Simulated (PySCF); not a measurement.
Gas-phase reaction: GeCl4 + 4 H = GeH2Cl2 + 2 HCl

Method: PySCF energies plus ideal-gas RRHO corrections (1 bar). † marks an energy on the PBE0/def2-TZVP geometry and frequencies; other levels use their own. MP2 freezes the core. 6-31G* has spherical d functions here. Open shells (unrestricted): H (multiplicity 2); the rest are closed-shell singlets. B3LYP is the form with VWN-RPA correlation. Ge: all electrons, no relativistic terms. MP2 isn't extrapolated to the basis-set limit.

| level | ΔH°(298 K), kJ |
|---|---|
| B3LYP/6-31G* | ___ |
| HF/6-31G* | -559 |
| HF/def2-TZVP† | -573 |
| MP2/def2-SVP† | ___ |
| r2SCAN/def2-TZVP† | -737 |
| LDA/def2-TZVP† | ___ |

Problem. Complete the blanks.

Solution. 
- B3LYP/6-31G*, ΔH°(298 K), kJ: -762
- MP2/def2-SVP†, ΔH°(298 K), kJ: -673
- LDA/def2-TZVP†, ΔH°(298 K), kJ: -801
